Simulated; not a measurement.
Input for the program: R-wB97X-V/def2-TZVPPD on C2H3N (SMILES CC#N) with ghost functions, monomers drawn apart or pushed together. Files ending in .json are basis or fitting sets from the Basis Set Exchange.

Input for the program:
```yaml
crystal:
  periodic: [false, false, false]
  atoms:
    - {symbol: C, position_ang: [1.26887789, 0.40193936, 3.54622164]}
    - {symbol: C, position_ang: [-0.04500226, -0.06054950, 3.13135786]}
    - {symbol: N, position_ang: [-1.08181579, -0.42166154, 2.79023291]}
    - {symbol: H, position_ang: [1.86519500, -0.43520526, 3.90978086]}
    - {symbol: H, position_ang: [1.77552282, 0.85865010, 2.69543472]}
    - {symbol: H, position_ang: [1.17388441, 1.13968206, 4.34328538]}
basis:
  gaussian:
    orbitals: def2-TZVPPD.json
    ghost_atoms:
      - {symbol: P, position_ang: [0.22906964, 0.89452409, 0.17400230]}
      - {symbol: H, position_ang: [-0.26170783, -0.39410223, -0.14520130]}
      - {symbol: H, position_ang: [-1.05944408, 1.44542373, 0.37322003]}
      - {symbol: H, position_ang: [0.31329521, 1.31271095, -1.17919570]}
hamiltonian:
  xc: {name: wB97X-V}
scf: {lower_state_search: off}
```

Output:

```
WARN dft: RAYON_NUM_THREADS=1 ignored (pool sized by the plan → 1); use --threads N
Functional definition: wB97X-V
these checks for a lower state are left out or cut short: stability, starts, cluster_reference, orbital_swaps, neighbouring_geometries, increment
integrals: 0.23 GiB planned
1171 factors; their error is unknown
integrals: 0.26 GiB planned
349 factors; integrals over basis functions are off by at most 3.6e-5 eV
mean field: 1.76 GiB planned
mean field evaluation 1: about -3609.2571 eV, gradient 4.1e1 eV
mean field evaluation 2: about -3609.0214 eV, gradient 4.4e1 eV
mean field evaluation 4: about -3612.6661 eV, gradient 1.6e0 eV
mean field evaluation 8: about -3612.6787 eV, gradient 9.1e-2 eV
mean field evaluation 16: about -3612.6703 eV, gradient 6.0e-6 eV
mean field -3612.67033779 eV, -132.7631861579 hartree, gradient 6.0e-6 eV, S^2 0.000000; 0 other end points of the search recorded, 0 dependent functions left out
reference -3612.67033592 eV, -132.7631860892 hartree; 11, 11 occupied and 250, 250 virtual orbitals, 1171 factors
Total energy: -3612.67033592 eV, -132.7631860892 hartree
Checks for a lower state left out: stability, starts, cluster_reference, orbital_swaps, neighbouring_geometries, increment
```

Self-consistency was reached.

Cost: roughly 6 core-seconds.
